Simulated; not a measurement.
## Na3LiMnBPO7: paramagnetic NMR shifts

Wanted: contact shifts and dipolar anisotropies of 7Li, 31P and 23Na in paramagnetic Na3LiMnBPO7 at 320 K.

Main program and level: unnamed code; DFT, PBEsol+U, plane-wave PAW, default files (PAW set soft_2), collinear spin, scalar-relativistic.

## Step 1: Starting point

The structure is monoclinic, space group P2_1/m (No. 11). The conventional cell has a = 5.271 Å, b = 6.839 Å, c = 9.632 Å, α = 90.00°, β = 93.42°, γ = 90.00°. Mn has 5 O at 2.07 to 2.22 Å nearest. Nearest to P lie 4 O at 1.55 to 1.58 Å. Na has 4 O at 2.42 to 2.79 Å and 1 B at 2.82 Å nearest. Nearest to Na lie 5 O at 2.24 to 2.65 Å. Nearest to O lie 1 B at 1.36 Å and 4 Na at 2.24 to 2.79 Å. Nearest to O lie 1 B at 1.39 Å and 1 Mn at 2.16 Å and 3 Na at 2.32 to 2.42 Å. Farther neighbours and most contacts between anions are not listed.

The cell is a computed entry of the Materials Project; it need not be the form that is stable at ambient conditions. The atoms were relaxed beforehand at this level of theory at fixed cell, with all moments parallel.

## Step 2: All moments parallel

The hyperfine field is read from the state with all Mn moments parallel, which stands for the saturated paramagnet. A Hubbard U holds the open shell closer to the ion than the plain functional does, which changes how much spin reaches the ligands.

File input.yaml:

```yaml
crystal:
  lattice:
    - [5.2707228501, 0.0, 0.0]
    - [0.0, 6.838661036, 0.0]
    - [-0.5745254587, 0.0, 9.6150879125]
  atoms:
    - { symbol: Mn, position: [0.3012111757, 0.25, 0.321225249], spin: 5.0 }
    - { symbol: Mn, position: [0.6987888243, 0.75, 0.678774751], spin: 5.0 }
    - { symbol: P, position: [0.3181551114, 0.75, 0.4231569844] }
    - { symbol: P, position: [0.6818448886, 0.25, 0.5768430156] }
    - { symbol: Na, position: [0.2510390689, 0.75, 0.063517368] }
    - { symbol: Na, position: [0.7909065861, 0.0126104893, 0.2175567744] }
    - { symbol: Na, position: [0.7909065861, 0.4873895107, 0.2175567744] }
    - { symbol: Na, position: [0.2090934139, 0.5126104893, 0.7824432256] }
    - { symbol: Na, position: [0.2090934139, 0.9873895107, 0.7824432256] }
    - { symbol: Na, position: [0.7489609311, 0.25, 0.936482632] }
    - { symbol: O, position: [0.7239611614, 0.75, 0.0818229258] }
    - { symbol: O, position: [0.0563279966, 0.25, 0.1327297376] }
    - { symbol: O, position: [0.5037548731, 0.25, 0.1437554913] }
    - { symbol: O, position: [0.2188001913, 0.93447213, 0.3416752634] }
    - { symbol: O, position: [0.2188001913, 0.56552787, 0.3416752634] }
    - { symbol: O, position: [0.8158858384, 0.25, 0.4349803293] }
    - { symbol: O, position: [0.610279958, 0.75, 0.4500562196] }
    - { symbol: O, position: [0.389720042, 0.25, 0.5499437804] }
    - { symbol: O, position: [0.1841141616, 0.75, 0.5650196707] }
    - { symbol: O, position: [0.7811998087, 0.43447213, 0.6583247366] }
    - { symbol: O, position: [0.7811998087, 0.06552787, 0.6583247366] }
    - { symbol: O, position: [0.4962451269, 0.75, 0.8562445087] }
    - { symbol: O, position: [0.9436720034, 0.75, 0.8672702624] }
    - { symbol: O, position: [0.2760388386, 0.25, 0.9181770742] }
    - { symbol: B, position: [0.2768219345, 0.25, 0.0595866001] }
    - { symbol: B, position: [0.7231780655, 0.75, 0.9404133999] }
    - { symbol: Li, position: [0.0, 0.5, 0.5] }
    - { symbol: Li, position: [0.0, 0.0, 0.5] }
magnetization:
  spin_polarized: true
kpoints:
  mp_grid: { grid: [4, 4, 3] }
scf:
  lower_state_search: "off"
  occupations: { method: fermi_dirac, width: 0.02 }
hamiltonian:
  xc: pbesol
  hubbard: [{ species: Mn, l: d, u_eff: 3.9 }]
output:
  efg:
    contact_densities: true
    quadrupole_moments_barn: { Mn: 0.33, Na: 0.104, O: -0.02558, B: 0.04059, Li: -0.0401 }
  forces: false
  write_density: true
  write_potential: true
  elf: true
  volumetric_format: npy
```

Started as:

```
> dft run input.yaml --threads 8 --pin off --max-ram 16384MiB --backend cpu --events-out ev --progress --plain --runs-dir out
```

Numbers of over 12 decimals in the logs are rounded to 6 here.

The program printed:

```text
[a pick of lines, long numbers rounded; other set-up, energy and force rows are left out]
Functional definition: PBEsol
Crystal: 28 atoms, lattice volume = 346.573 Å³
Basis set: ecut = 420 eV, 6781 PW (Γ)
Symmetry: 4 space group operations
Magnetic group: BNS 11.50 (UNI 57), of the structure as read, at distance tolerance 7.0e-5 Å
k-points: 21 of 48
Functional: x = pbesol(κ = 0.804, μ = 0.123457), c = pbesol(β = 0.046)
SCF iter   1: F=—  HF=-26684.155322 eV  |F-HF|=—  |Δ(HF+E_count)|=         —  Δρ=2.37e-1 (↑9.04e-2 ↓2.37e-1)  dr2=4.53e2  dr2_m=2.57e1  M=2.511 μB ∫|m|=3.448 μB  β_m=0.30  ethr=3.10e-3  ⟨swp⟩=6.1  Hψ=21441  notcnv=0  defer=258
preconditioner: auto → Kerker (q_TF=auto, 2.468 Å⁻¹)  [metal: Δε(μ)=0.027 eV  Ē_g=13.899 eV  σ=0.020 eV  W_gap=0.32  n_scr=84 (ndim 8)  ℏωp=22.0 eV  f_vac=0.000  D(μ)=9.08/eV (n_scr^D=56)]
SCF iter   2: F=—  HF=-26667.678957 eV  |F-HF|=—  |Δ(HF+E_count)|=    1.65e1  Δρ=5.47e-2 (↑5.47e-2 ↓4.83e-2)  dr2=3.39e1  dr2_m=1.62e-1  M=10.000 μB ∫|m|=10.006 μB  β_m=0.30  ethr=3.10e-3  ⟨swp⟩=5.3  Hψ=14083  notcnv=0  defer=1005
preconditioner: auto → Resta (q_TF=auto, 2.468 Å⁻¹)  ε∞=3.3  [insulator: Δε(μ)=0.794 eV  Ē_g=14.669 eV  σ=0.020 eV  W_gap=1.00  n_scr=84 (ndim 8)  ℏωp=22.0 eV  f_vac=0.000  D(μ)=0.00/eV (n_scr^D=0)  ε∞_Penn≈3.3]
SCF iter   3: F=—  HF=-26660.134259 eV  |F-HF|=—  |Δ(HF+E_count)|=    7.54e0  Δρ=2.89e-2 (↑2.81e-2 ↓2.89e-2)  dr2=1.23e1  dr2_m=6.05e-2  M=10.000 μB ∫|m|=10.007 μB  β_m=0.30  ethr=3.10e-3  ⟨swp⟩=3.8  Hψ=10597  notcnv=0  defer=996
SCF iter   4: F=—  HF=-26657.877444 eV  |F-HF|=—  |Δ(HF+E_count)|=    2.26e0  Δρ=1.82e-2 (↑1.60e-2 ↓1.82e-2)  dr2=5.22e0  dr2_m=7.08e-2  M=10.000 μB ∫|m|=10.008 μB  β_m=0.50  ethr=3.10e-3  ⟨swp⟩=4.1  Hψ=8705  notcnv=0  defer=965
SCF iter   5: F=—  HF=-26656.672878 eV  |F-HF|=—  |Δ(HF+E_count)|=    1.20e0  Δρ=6.40e-3 (↑5.77e-3 ↓6.40e-3)  dr2=8.28e-1  dr2_m=8.22e-3  M=10.000 μB ∫|m|=10.016 μB  β_m=0.61  ethr=2.75e-3  ⟨swp⟩=5.1  Hψ=9380  notcnv=0  defer=964
SCF iter   6: F=—  HF=-26656.489996 eV  |F-HF|=—  |Δ(HF+E_count)|=   1.83e-1  Δρ=2.23e-3 (↑2.23e-3 ↓1.99e-3)  dr2=7.03e-2  dr2_m=1.64e-3  M=10.000 μB ∫|m|=10.023 μB  β_m=0.69  ethr=4.36e-4  ⟨swp⟩=4.9  Hψ=9254  notcnv=0  defer=1006
SCF iter   7: F=—  HF=-26656.493448 eV  |F-HF|=—  |Δ(HF+E_count)|=   3.45e-3  Δρ=1.16e-3 (↑1.16e-3 ↓1.15e-3)  dr2=1.57e-2  dr2_m=9.41e-5  M=10.000 μB ∫|m|=10.023 μB  β_m=0.68  ethr=3.70e-5  ⟨swp⟩=5.0  Hψ=8711  notcnv=0  defer=1001
SCF iter   8: F=—  HF=-26656.495576 eV  |F-HF|=—  |Δ(HF+E_count)|=   2.13e-3  Δρ=3.89e-4 (↑3.89e-4 ↓3.86e-4)  dr2=1.89e-3  dr2_m=5.46e-5  M=10.000 μB ∫|m|=10.023 μB  β_m=0.76  ethr=8.28e-6  ⟨swp⟩=3.2  Hψ=8153  notcnv=0  defer=1001
SCF iter   9: F=—  HF=-26656.496590 eV  |F-HF|=—  |Δ(HF+E_count)|=   1.01e-3  Δρ=1.63e-4 (↑1.58e-4 ↓1.63e-4)  dr2=2.96e-4  dr2_m=1.48e-6  M=10.000 μB ∫|m|=10.023 μB  β_m=0.73  ethr=9.96e-7  ⟨swp⟩=2.9  Hψ=7679  notcnv=0  defer=1001
SCF iter  10: F=—  HF=-26656.496646 eV  |F-HF|=—  |Δ(HF+E_count)|=   5.65e-5  Δρ=4.95e-5 (↑4.95e-5 ↓4.56e-5)  dr2=3.22e-5  dr2_m=6.06e-7  M=10.000 μB ∫|m|=10.023 μB  β_m=0.74  ethr=1.56e-7  ⟨swp⟩=2.8  Hψ=7628  notcnv=0  defer=1001
SCF iter  11: F=—  HF=-26656.496804 eV  |F-HF|=—  |Δ(HF+E_count)|=   1.58e-4  Δρ=2.26e-5 (↑2.26e-5 ↓2.10e-5)  dr2=6.43e-6  dr2_m=4.07e-8  M=10.000 μB ∫|m|=10.023 μB  β_m=0.82  ethr=1.69e-8  ⟨swp⟩=2.8  Hψ=8678  notcnv=0  defer=1001
SCF iter  12: F=—  HF=-26656.496807 eV  |F-HF|=—  |Δ(HF+E_count)|=   2.72e-6  Δρ=1.32e-5 (↑1.32e-5 ↓1.13e-5)  dr2=1.73e-6  dr2_m=3.44e-8  M=10.000 μB ∫|m|=10.023 μB  β_m=0.76  ethr=3.39e-9  ⟨swp⟩=2.8  Hψ=7631  notcnv=0  defer=1001
SCF iter  13: F=—  HF=-26656.496807 eV  |F-HF|=—  |Δ(HF+E_count)|=   3.21e-8  Δρ=5.06e-6 (↑4.86e-6 ↓5.06e-6)  dr2=2.85e-7  dr2_m=1.70e-9  M=10.000 μB ∫|m|=10.023 μB  β_m=0.68  ethr=9.12e-10  ⟨swp⟩=2.9  Hψ=8110  notcnv=0  defer=1001
SCF iter  14: F=-26656.496807 eV  HF=-26656.496807 eV  |F-HF|=6.17e-9  |Δ(HF+E_count)|=   2.63e-8  Δρ=1.37e-6 (↑1.37e-6 ↓1.19e-6)  dr2=2.08e-8  dr2_m=2.22e-10  M=10.000 μB ∫|m|=10.023 μB  ethr=5.26e-11  ⟨swp⟩=16.7  Hψ=30791  notcnv=0
SCF 1 converged in 14 iterations: F = -26656.496807 eV  dr2 = 2.08e-8
SCF converged after 14 iterations
Magnetization: 10.0000 μB (100.0000 up, 90.0000 down)
Absolute magnetization: 10.0235 μB (∫|ρ↑−ρ↓|, with the PAW one-centre terms)
Per-site moments (μB) at R_I (Å): [(4.100197, 0.853339), (4.100197, 0.853339), (0.00464832, 0.637742), (0.00464832, 0.637742), (0.00123448, 0.996208), (0.000230205, 0.922755), (0.000230205, 0.922755), (0.000230205, 0.922755), (0.000230205, 0.922755), (0.00123448, 0.996208), (0.00284421, 0.561763), (0.023872, 0.575236), (0.026589, 0.579304), (0.016506, 0.643379), (0.016506, 0.643379), (0.015178, 0.649801), (0.00910663, 0.637742), (0.00910663, 0.637742), (0.015178, 0.649801), (0.016506, 0.643379), (0.016506, 0.643379), (0.026589, 0.579304), (0.023872, 0.575236), (0.00284421, 0.561763), (0.0012826, 0.561763), (0.0012826, 0.561763), (0.000316982, 0.831805), (0.000316982, 0.831805)]
Free energy (F): -26656.496807 eV
Fermi energy:    6.141778 eV
--- PAW observables at the nuclei: V_zz in 10²¹ V/m², potentials from the cell's mean, atoms counted from 1 ---
[...]
electrostatic potential = -976.774703 V   contact ρ = 5875.814616 e/Å³   contact ρ_s (e/Å³): all electrons +0.034820, valence +0.034041
  atom  11  O  V_zz =    -4.889634   η = 0.7419   by run symmetry: allowed   C_q = +3.0243 MHz
            electrostatic potential = -620.299742 V   contact ρ = 2141.832642 e/Å³   contact ρ_s (e/Å³): all electrons +0.004955, valence +0.012096
  atom  12  O  V_zz =    +3.902372   η = 0.6239   by run symmetry: allowed   C_q = -2.4137 MHz
            electrostatic potential = -620.059257 V   contact ρ = 2142.090177 e/Å³   contact ρ_s (e/Å³): all electrons +0.273764, valence +0.323893
  atom  13  O  V_zz =    +4.137573   η = 0.5431   by run symmetry: allowed   C_q = -2.5592 MHz
            electrostatic potential = -619.947496 V   contact ρ = 2142.013844 e/Å³   contact ρ_s (e/Å³): all electrons +0.252607, valence +0.310429
  atom  14  O  V_zz =    +8.725636   η = 0.0585   by run symmetry: allowed   C_q = -5.3970 MHz
            electrostatic potential = -618.675771 V   contact ρ = 2142.641262 e/Å³   contact ρ_s (e/Å³): all electrons +0.466298, valence +0.485647
  atom  15  O  V_zz =    +8.725636   η = 0.0585   by run symmetry: allowed   C_q = -5.3970 MHz
            electrostatic potential = -618.675771 V   contact ρ = 2142.641262 e/Å³   contact ρ_s (e/Å³): all electrons +0.466298, valence +0.485647
  atom  16  O  V_zz =    +7.787996   η = 0.0286   by run symmetry: allowed   C_q = -4.8170 MHz
            electrostatic potential = -618.688763 V   contact ρ = 2143.020952 e/Å³   contact ρ_s (e/Å³): all electrons +0.296945, valence +0.319396
  atom  17  O  V_zz =    +8.213927   η = 0.3938   by run symmetry: allowed   C_q = -5.0805 MHz
            electrostatic potential = -618.742636 V   contact ρ = 2143.316690 e/Å³   contact ρ_s (e/Å³): all electrons +0.250205, valence +0.262540
  atom  18  O  V_zz =    +8.213927   η = 0.3938   by run symmetry: allowed   C_q = -5.0805 MHz
            electrostatic potential = -618.742636 V   contact ρ = 2143.316690 e/Å³   contact ρ_s (e/Å³): all electrons +0.250205, valence +0.262540
  atom  19  O  V_zz =    +7.787996   η = 0.0286   by run symmetry: allowed   C_q = -4.8170 MHz
            electrostatic potential = -618.688763 V   contact ρ = 2143.020952 e/Å³   contact ρ_s (e/Å³): all electrons +0.296945, valence +0.319396
  atom  20  O  V_zz =    +8.725636   η = 0.0585   by run symmetry: allowed   C_q = -5.3970 MHz
            electrostatic potential = -618.675771 V   contact ρ = 2142.641262 e/Å³   contact ρ_s (e/Å³): all electrons +0.466298, valence +0.485647
  atom  21  O  V_zz =    +8.725636   η = 0.0585   by run symmetry: allowed   C_q = -5.3970 MHz
            electrostatic potential = -618.675771 V   contact ρ = 2142.641262 e/Å³   contact ρ_s (e/Å³): all electrons +0.466298, valence +0.485647
  atom  22  O  V_zz =    +4.137573   η = 0.5431   by run symmetry: allowed   C_q = -2.5592 MHz
            electrostatic potential = -619.947496 V   contact ρ = 2142.013844 e/Å³   contact ρ_s (e/Å³): all electrons +0.252607, valence +0.310429
  atom  23  O  V_zz =    +3.902372   η = 0.6239   by run symmetry: allowed   C_q = -2.4137 MHz
            electrostatic potential = -620.059257 V   contact ρ = 2142.090177 e/Å³   contact ρ_s (e/Å³): all electrons +0.273764, valence +0.323893
  atom  24  O  V_zz =    -4.889634   η = 0.7419   by run symmetry: allowed   C_q = +3.0243 MHz
            electrostatic potential = -620.299742 V   contact ρ = 2141.832642 e/Å³   contact ρ_s (e/Å³): all electrons +0.004955, valence +0.012096
  atom  25  B  V_zz =    +2.488620   η = 0.2171   by run symmetry: allowed   C_q = +2.4425 MHz
            electrostatic potential = -321.819956 V   contact ρ = 481.914723 e/Å³   contact ρ_s (e/Å³): all electrons +0.044650, valence +0.044048
  atom  26  B  V_zz =    +2.488620   η = 0.2171   by run symmetry: allowed   C_q = +2.4425 MHz
            electrostatic potential = -321.819956 V   contact ρ = 481.914723 e/Å³   contact ρ_s (e/Å³): all electrons +0.044650, valence +0.044048
  atom  27  Li V_zz =    +0.260859   η = 0.1000   by run symmetry: allowed   C_q = -0.2529 MHz
            electrostatic potential = -166.427664 V   contact ρ = 92.984882 e/Å³   contact ρ_s (e/Å³): all electrons -0.002616, valence -0.002579
  atom  28  Li V_zz =    +0.260859   η = 0.1000   by run symmetry: allowed   C_q = -0.2529 MHz
            electrostatic potential = -166.427664 V   contact ρ = 92.984882 e/Å³   contact ρ_s (e/Å³): all electrons -0.002616, valence -0.002579
--- Band table (eV; the first three rows and the last of 42) ---
  k-point 0 ↑: bands = ["-75.5456", "-75.5456", "-45.5911", "-45.5911", "-44.9494", "-44.9494", "-44.9462", "-44.9462", "-44.5016", "-44.5016", "-44.4448", "-44.4448", "-44.3424", "-44.3424", "-39.4516", "-39.4484", "-17.7426", "-17.7392", "-17.6721", "-17.6709", "-17.6324", "-17.6292", "-17.1179", "-17.0975", "-17.0946", "-17.0791", "-17.0770", "-17.0769", "-17.0768", "-17.0765", "-17.0527", "-17.0525", "-16.9796",  [...]
  k-point 1 ↑: bands = ["-75.5456", "-75.5456", "-45.5912", "-45.5911", "-44.9494", "-44.9494", "-44.9462", "-44.9462", "-44.5016", "-44.5016", "-44.4448", "-44.4448", "-44.3424", "-44.3424", "-39.4516", "-39.4484", "-17.7426", "-17.7392", "-17.6721", "-17.6710", "-17.6324", "-17.6292", "-17.1162", "-17.1002", "-17.0909", "-17.0825", "-17.0789", "-17.0770", "-17.0769", "-17.0745", "-17.0527", "-17.0524", "-16.9796",  [...]
  k-point 2 ↑: bands = ["-75.5456", "-75.5456", "-45.5911", "-45.5911", "-44.9491", "-44.9491", "-44.9465", "-44.9465", "-44.5016", "-44.5016", "-44.4448", "-44.4448", "-44.3424", "-44.3424", "-39.4511", "-39.4488", "-17.7422", "-17.7398", "-17.6719", "-17.6710", "-17.6319", "-17.6297", "-17.1115", "-17.0948", "-17.0853", "-17.0831", "-17.0824", "-17.0765", "-17.0683", "-17.0634", "-17.0558", "-17.0540", "-16.9955",  [...]
  k-point 20 ↓: bands = ["-70.5837", "-70.5837", "-45.5902", "-45.5902", "-44.9483", "-44.9483", "-44.9464", "-44.9464", "-39.6488", "-39.6488", "-39.5477", "-39.5477", "-39.4661", "-39.4661", "-39.4477", "-39.4477", "-17.7404", "-17.7404", "-17.6692", "-17.6692", "-17.6383", "-17.6383", "-17.0935", "-17.0935", "-17.0856", "-17.0856", "-17.0784", "-17.0784", "-17.0675", "-17.0675", "-17.0407", "-17.0407", "-17.0137", [...]
Occupation matrices written to <dir>
```

The job ended after 9.8 s (8 threads of AMD EPYC 9R45, shared host; peak memory 3.1 GiB).

The cell holds 10.00 μB on 2 Mn, so S = 2.50. The contact field is B = (2μ₀/3) μB ρ_s, 7.769 T for 1 e/Å³, and A_iso = γB/(2πS) sums over all ions. The valence part leaves out the polarisation of the shells that the files keep in the core (H has none; for Li and Na most or all inner electrons count as valence):

| site | atom | atoms in cell | links to Mn | field (T) | valence part (T) | A_iso (MHz) |
| --- | --- | --- | --- | --- | --- | --- |
| Li | 27 | 2 | 4 Mn through links of 72° (2), 89° (2) and 123° (2) | -0.0203 | -0.0200 | -0.135 |
| P | 3 | 2 | 4 Mn through links of 82° (1), 108° (1) and 141 to 143° (3) | 2.45 | 2.40 | 16.9 |
| Na(1) | 5 | 2 | 4 Mn through links of 108° (2) and 175 to 179° (2) | 0.271 | 0.264 | 1.22 |
| Na(2) | 6 | 4 | 2 Mn through links of 72° (2), 86 to 93° (2) and 96° (1) | -0.0410 | -0.0381 | -0.185 |
| B | 25 | 2 | 1 Mn through links of 87 to 91° (2) | 0.347 | 0.342 | 1.90 |
| O(1) | 11 | 2 | no Mn within 3.2 Å | 0.0385 | 0.0940 | -0.0889 |
| O(2) | 12 | 2 | bonded to 1 Mn at 2.16 Å | 2.13 | 2.52 | -4.91 |
| O(3) | 13 | 2 | bonded to 1 Mn at 2.07 Å | 1.96 | 2.41 | -4.53 |
| O(4) | 14 | 4 | bonded to 1 Mn at 2.21 Å | 3.62 | 3.77 | -8.37 |
| O(5) | 16 | 2 | nearest Mn at 2.84 Å | 2.31 | 2.48 | -5.33 |
| O(6) | 17 | 2 | bonded to 1 Mn at 2.22 Å | 1.94 | 2.04 | -4.49 |

Spin density in the ac plane at fractional y = 0.250, with atoms of Mn and P and Na and O and B within 0.2 Å of it.

Ten even steps from '_' (0.0 e/Å³) to '@' (6.2 e/Å³), each cell a mean:
```
______________________________
______________________________
______________________________
______________________________
______________________________
______________________________
______________________________
______________________________
______________________________
______________________________
______________________________
______________________________
______________________________
______________________________
________....__________________
______--%%##..________________
______--@@##..________________
______..::..__________________
______________________________
______________________________
______________________________
______________________________
______________________________
______________________________
```
Columns run along a (5.3 Å), rows up along c (9.6 Å). Atoms in or near the plane, at fractional coordinates: Mn at (0.30, 0.32), P at (0.68, 0.58), Na at (0.75, 0.94), O at (0.06, 0.13), O at (0.50, 0.14), O at (0.82, 0.43), O at (0.39, 0.55), O at (0.28, 0.92), B at (0.28, 0.06).

[end of part 1 of 2]

[Logs are printed without paths, hosts, clocks, repeated set-up lines and the standing remarks that a program may print on its own settings, such as how far it seeks lower states.]

[Hosts, paths, dates, database ids (printed as entryN), source tags and the programs' standing remarks are cut or masked in the printed files.]
